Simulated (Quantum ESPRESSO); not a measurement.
Field gradients of KRb₂InBr₆ from a PBE PAW density (pw.x of a modified build of Quantum ESPRESSO, JTH datasets) with the all-electron reconstruction of Petrilli and co-workers, 20 Ha, k-mesh 4×4×4 through Γ:

```
CELL_PARAMETERS angstrom
      0.00000     5.74746     5.74746
      5.74746     0.00000     5.74746
      5.74746     5.74746     0.00000
ATOMIC_POSITIONS crystal
  K  0.50000 0.50000 0.50000
  Rb 0.75000 0.75000 0.75000
  Rb 0.25000 0.25000 0.25000
  In 0.00000 0.00000 0.00000
  Br 0.76748 0.23252 0.23252
  Br 0.23252 0.76748 0.76748
  Br 0.23252 0.76748 0.23252
  Br 0.76748 0.23252 0.76748
  Br 0.23252 0.23252 0.76748
  Br 0.76748 0.76748 0.23252
```
Geometry: a computed entry of the Materials Project; it was not checked against measured cells. It is KRb2InBr6 in Fm-3m; whether this form has been observed was not checked. Stability against distortions was not tested.

Vzz is the sum of three terms, each taken along its main axis: the smooth valence density, the ions (nucleus and frozen core) with the augmentation charges of all other spheres, and the all-electron minus smooth density in the atom's own sphere. The split hangs on the datasets.  Cores are frozen. Against all-electron runs on small test molecules, this scheme's |Vzz| missed by −5 % on Br.

```
site                          smooth valence density  ions and other spheres  own sphere  Vzz (a.u.)
----------------------------  ----------------------  ----------------------  ----------  ----------
Br (atoms 5, 6, 7, 8, 9, 10)                  -0.122                   0.185         ___         ___
```

### Question
Fill in the missing entries.

### Answer

- Br (atoms 5, 6, 7, 8, 9, 10), own sphere: 2.381
- Br (atoms 5, 6, 7, 8, 9, 10), Vzz (a.u.): 2.444
